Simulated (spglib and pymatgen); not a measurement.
**Cs2NaMoBr6: a form to analyse**

An unreduced description of a crystal follows.

```
Cs2NaMoBr6
1.0
    5.59446    11.18893     5.59446
    5.59446     0.00000     5.59446
    5.59446     5.59446     0.00000
Br Cs Mo Na
6 2 1 1
Direct
  0.41647   0.51097   0.85217
  0.41647   0.97983   0.38331
  0.94761   0.97983   0.32103
  0.94761   0.51097   0.32103
  0.41647   0.51097   0.38331
  0.94761   0.97983   0.85217
  0.43204   0.99540   0.85217
  0.93204   0.49540   0.85217
  0.18204   0.74540   0.85217
  0.68204   0.24540   0.85217
```

### Question
Reduce this cell to its standard setting and name the space group.

### Answer
Cubic, point group m-3m, Pearson symbol cF40; the primitive cell holds 10 atoms. Sites, in one of the equivalent choices of origin:

Space group Fm-3m (No. 225); a = b = c = 11.1889 Å, α = β = γ = 90.00°

```tsv
atom	site	symmetry	x	y	z
Cs	8c	-43m	0.2500	0.2500	0.2500
Na	4b	m-3m	0.5000	0.5000	0.5000
Mo	4a	m-3m	0.0000	0.0000	0.0000
Br	24e	4m.m	0.0000	0.0000	0.2344
```

Coordinates from mp-1111822 of the Materials Project (computed, not measured). By spglib and pymatgen, symprec 0.01 Å.
